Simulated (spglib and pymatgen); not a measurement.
## LaRh2: one structure

```cif
data_La8Rh16
_chemical_formula_sum 'La8 Rh16'
_space_group_name_H-M_alt 'Fd-3m :1'
_space_group_IT_number 227
_space_group_name_Hall 'F 4d 2 3 -1d'
_cell_length_a 7.65678
_cell_length_b 7.65678
_cell_length_c 7.65678
_cell_angle_alpha 90.000
_cell_angle_beta 90.000
_cell_angle_gamma 90.000
loop_
_atom_site_label
_atom_site_type_symbol
_atom_site_symmetry_multiplicity
_atom_site_Wyckoff_symbol
_atom_site_fract_x
_atom_site_fract_y
_atom_site_fract_z
_atom_site_occupancy
La1 La 8 b 0.50000 0.50000 0.50000 1
Rh1 Rh 16 c 0.12500 0.12500 0.12500 1
```

Task: Compute the powder pattern for Co Kα radiation (λ = 1.79026 Å).

Result: Simulated powder pattern, Co Kα, λ = 1.79026 Å (kinematic, ideal powder, no thermal factors, no anomalous dispersion; the 30 strongest lines at most, above 1 %, up to 2θ = 90°):

| 2θ (°) | d (Å) | I/Imax (%) | hkl |
|---|---|---|---|
| 38.62 | 2.707 | 35 | (220) |
| 45.63 | 2.309 | 100 | (311) |
| 47.78 | 2.210 | 33 | (222) |
| 55.76 | 1.914 | 2.1 | (400) |
| 69.88 | 1.563 | 13 | (422) |
| 74.81 | 1.474 | 31 | (511)+(333) |
| 82.80 | 1.354 | 27 | (440) |

Coordinates from mp-1702 of the Materials Project (computed, not measured). Analysis: spglib and pymatgen, 0.01 Å.
